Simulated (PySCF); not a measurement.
C₄H₆ClF, SMILES C=C(Cl)[C@H](C)F. Atoms are numbered in the order given.

```xyz
12

C      1.5484    -0.3998     0.9163
C      0.5885     0.0271     0.1023
Cl     0.6917     1.5606    -0.7145
C     -0.6808    -0.7312    -0.2208
C     -1.9322    -0.0484     0.3041
F     -0.5912    -1.9936     0.3378
H      1.4397    -1.3741     1.3965
H      2.4413     0.1992     1.1060
H     -0.7383    -0.8535    -1.3175
H     -1.8712     0.0436     1.3990
H     -2.0328     0.9553    -0.1320
H     -2.8196    -0.6432     0.0430
```

The structure is a stationary point at ωB97X-D3(BJ)/def2-SVP. The structure was generated by enumeration; whether it is a known compound was not checked. One conformer was computed; it need not be the lowest.

Two levels are set side by side: PBE/pcSseg-1 (PySCF) and B3LYP/pcSseg-1 (PySCF). GIAO shifts against CFCl3 (¹⁹F), HCl (³⁵Cl), TMS (¹H), TMS (¹³C) at the same level; non-relativistic, no solvent, atoms listed together averaged. Without spin–orbit terms, shifts of atoms bonded to Cl or Br come out too high at both levels. Differences are taken from unrounded values.

| quantity | B3LYP |
|---|---|
| δ(¹³C) of C1 (ppm) | 119.1 |
| δ(¹³C) of C2 (ppm) | 159.3 |
| δ(³⁵Cl) of Cl3 (ppm) | 230.3 |
| δ(¹³C) of C4 (ppm) | 96.6 |
| δ(¹³C) of C5 (ppm) | 24.9 |
| δ(¹⁹F) of F6 (ppm) | -203.8 |
| δ(¹H) of H9 (ppm) | 5.04 |

### Question
What does PBE give, and how far is it from B3LYP? (An estimate is asked for; the answer gives what the named calculation found.)

### Answer

```tsv
quantity	PBE	PBE minus B3LYP
δ(¹³C) of C1 (ppm)	115.6	-3.5
δ(¹³C) of C2 (ppm)	157.0	-2.3
δ(³⁵Cl) of Cl3 (ppm)	255.2	24.9
δ(¹³C) of C4 (ppm)	98.3	1.6
δ(¹³C) of C5 (ppm)	24.7	-0.2
δ(¹⁹F) of F6 (ppm)	-216.9	-13.2
δ(¹H) of H9 (ppm)	5.20	0.16
```

Rough cost on one machine, each run with all the roots and properties that it gave: B3LYP against PBE within a factor of 2.
